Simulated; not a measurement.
Consider RuS2 (1T sheet).

The cell holds 3 atoms: 1 Ru and 2 S. Cell: a = 3.464 Å, b = 3.464 Å, c = 29.617 Å, α = 90.0°, β = 90.0°, γ = 120.0°. Vacuum lies along c.

```xyz
3
Lattice="0.0000 2.4491 2.4491 2.4491 -2.4491 0.0000 17.0995 17.0995 -17.0995" Properties=species:S:1:pos:R:3
Ru    5.4584    5.4584   -5.4584
S     7.8279    5.3788   -5.3788
S     5.5381    5.5381   -3.0890
```

The structure was relaxed with PBE. The structure was generated from a model, not taken from a measurement. The runs that relaxed it are not among those shown. The program's search for lower electronic states was switched off, so nothing shows that the state found is the lowest. PAW set soft_2, made with PBE.

A constrained-RPA run (non-magnetic PBE; Ru t2g + anion p, bands v8 to c1, 6×6×1 mesh, medium accuracy) builds 9 functions on bands 6.5 eV wide, with 16.0 electrons in the window. The bare on-site interaction is 15.2 eV and the bare J 0.60 eV.

Q: What U and J survive the screening?

On the Ru t2g shell, U = 4.03 eV (27 % of the bare value), U′ = 3.14 eV, J = 0.43 eV.

The parent state is non-magnetic and the interaction static (zero frequency); U depends on the window and the orbitals, so it belongs to this model alone. A window that holds the anion p bands defines a model with explicit ligands; its U belongs to that model and is not the U of DFT+U.

The run (SCF and constrained RPA, PBE, RuS2, 3 atoms, k-mesh 12×12×1, cutoff 420 eV, screening k-mesh 6×6×1) took 5.1 min on 4 threads of Arm Neoverse V1, shared host.

[Paths, hosts, dates, memory and timing lines, banners, echoed tables and standing remarks are left out of the program output.]

[Logs are printed without paths, hosts, clocks, repeated set-up lines and the standing remarks that a program may print on its own settings, such as how far it seeks lower states.]

[Runs of the session that timed out or met a known fault of the program may be left out.]

[Hosts, paths, dates, database ids (printed as entryN), source tags and the programs' standing remarks are cut or masked in the printed files.]
